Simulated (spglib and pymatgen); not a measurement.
Space group P-62m (No. 189); a = b = 7.3045 Å, c = 4.3568 Å, α = β = 90.00°, γ = 120.00°

```tsv
atom	site	symmetry	x	y	z
Li	3g	m2m	0.7680	0.7680	0.5000
Nd	3f	m2m	0.0000	0.5815	0.0000
Ge	2d	-6..	0.3333	0.6667	0.5000
Ge	1a	-62m	0.0000	0.0000	0.0000
```

**Question.** How many optical modes are there at Γ, of which symmetry, and which show in IR and Raman spectra?

**Answer.** Point group -6m2, 9 atoms in the primitive cell, 27 modes. Γ = 2A1' + 2A2' + 7E' + A1'' + 4A2'' + 2E''. Acoustic: E' + A2''. IR active: 6E' + 3A2''. Raman active: 2A1' + 6E' + 2E''. Silent: 2A2' + A1''. (Labels as in phonopy's character tables, standard setting.)

Structure: Materials Project mp-15821, relaxed with DFT. By spglib and pymatgen, symprec 0.01 Å.
